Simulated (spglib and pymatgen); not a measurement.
Space group Pnma (No. 62); a = 10.6907 Å, b = 6.2951 Å, c = 5.0639 Å, α = 90.00°, β = 90.00°, γ = 90.00°

```
atom  site  symmetry       x       y       z
----  ----  --------  ------  ------  ------
Mn      4a        -1  0.0000  0.0000  0.0000
Mn      4c       .m.  0.2210  0.7500  0.4893
Ge      4c       .m.  0.0968  0.2500  0.4351
O       4c       .m.  0.4459  0.2500  0.2204
O       4c       .m.  0.0934  0.2500  0.7799
O       8d         1  0.1652  0.0285  0.2743
```

Primitive lattice vectors (Å):
```
10.6907   0.0000   0.0000
 0.0000   6.2951   0.0000
 0.0000   0.0000   5.0639
```

Problem. Give the reciprocal lattice vectors (with 2π) and the volume of the Brillouin zone.

Solution. rows in 1/Å:
```
0.5877  0.0000  0.0000
0.0000  0.9981  0.0000
0.0000  0.0000  1.2408
```

Zone volume 0.7279 Å⁻³.

Problem. Reduce the Γ-centred 4×6×8 Monkhorst–Pack mesh by symmetry and time reversal: how many points are left?

Solution. 60 of 192.

Coordinates from mp-20223 of the Materials Project (computed, not measured). (spglib and pymatgen; tolerance 0.01 Å.)
